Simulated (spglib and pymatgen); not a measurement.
Rb2Cr2CdH4O10: a form to analyse

This cell was written in a non-standard basis with a shifted origin.

```
CELL_PARAMETERS angstrom
     -4.00717     7.37499     0.00000
      9.81994     2.56736    10.94673
     12.71123     9.94234    10.94673
ATOMIC_POSITIONS crystal
  Cd 0.31490 0.01810 0.08562
  Cd 0.30830 0.56470 0.03262
  Cr 0.66510 0.45920 0.47732
  Cr 0.00420 0.67870 0.59582
  Cr 0.95810 0.12360 0.64092
  Cr 0.61900 0.90410 0.52242
  H  0.25900 0.96250 0.68172
  H  0.47580 0.44590 0.20542
  H  0.34100 0.52890 0.66292
  H  0.25720 0.68080 0.45752
  H  0.36420 0.62030 0.43652
  H  0.36600 0.90200 0.66072
  H  0.28220 0.05390 0.45532
  H  0.14740 0.13690 0.91282
  O  0.18160 0.14160 0.25832
  O  0.74100 0.95690 0.71252
  O  0.36630 0.94250 0.68172
  O  0.25690 0.64030 0.43652
  O  0.29310 0.22560 0.35492
  O  0.82440 0.71860 0.21232
  O  0.18290 0.67520 0.55042
  O  0.50580 0.50890 0.48082
  O  0.88220 0.62590 0.40572
  O  0.88900 0.17350 0.36242
  O  0.17260 0.59800 0.30542
  O  0.45060 0.98480 0.81282
  O  0.44160 0.44120 0.85992
  O  0.73420 0.40930 0.75582
  O  0.11740 0.07390 0.63742
  O  0.79880 0.86420 0.90592
  O  0.44030 0.90760 0.56782
  O  0.69750 0.07510 0.31782
  O  0.33010 0.35720 0.76332
  O  0.92570 0.50770 0.80042
  Rb 0.96650 0.63410 0.13742
  Rb 0.91370 0.04160 0.21122
  Rb 0.65670 0.94870 0.98082
  Rb 0.70950 0.54120 0.90702
```

What is the symmetry of this crystal? Give space group, standard cell and sites.

Triclinic, point group -1, Pearson symbol aP38; the primitive cell holds 38 atoms. Sites, in one of the equivalent choices of origin:

Space group P-1 (No. 2); a = 6.8985 Å, b = 7.9215 Å, c = 11.6171 Å, α = 72.69°, β = 75.43°, γ = 68.59°

```csv
atom,site,symmetry,x,y,z
Rb,2i,1,0.1998,0.2458,0.5977
Rb,2i,1,0.7339,0.2668,0.0790
Cr,2i,1,0.2675,0.2283,0.9140
Cr,2i,1,0.7314,0.2293,0.4240
Cd,2i,1,0.2499,0.0298,0.2532
H,2i,1,0.3634,0.6895,0.1992
H,2i,1,0.3422,0.3440,0.2878
H,2i,1,0.3119,0.6332,0.3413
H,2i,1,0.1537,0.4300,0.2063
O,2i,1,0.2515,0.7227,0.2700
O,2i,1,0.1565,0.6446,0.5424
O,2i,1,0.5676,0.6660,0.0804
O,2i,1,0.8920,0.1193,0.3146
O,2i,1,0.3895,0.0828,0.8189
O,2i,1,0.1919,0.1073,0.0529
O,2i,1,0.0550,0.3841,0.8608
O,2i,1,0.2810,0.3227,0.2263
O,2i,1,0.5038,0.3626,0.3751
O,2i,1,0.6794,0.0692,0.5494
```

Coordinates from mp-554838 of the Materials Project (computed, not measured). By spglib and pymatgen, symprec 0.01 Å.
